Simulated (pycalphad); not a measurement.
Source of the numbers: pycalphad with the COST 507 light-alloy database (1999); pressure 1 atm. The data set is of 1999 and partly superseded. Amounts are mole fractions of atoms.

Alloy Al-21.7Zn (at.%). At 850 K the liquid holds 25.2 and the fcc solid 9.95 at.% Zn; the final invariant liquid holds 88.3 at.%.

Question: Use the Scheil equation x_L = x₀ f_L^(k−1) with a constant partition coefficient to estimate the liquid left at the invariant point, and compare with a stepwise Scheil-Gulliver run on the full database.

Answer: k = 0.40, so f_L = (88.3/21.7)^(1/(k − 1)) ≈ 0.098. The stepwise run (steps of 2 K), in which k changes along the path, leaves 0.074 at 654 K.
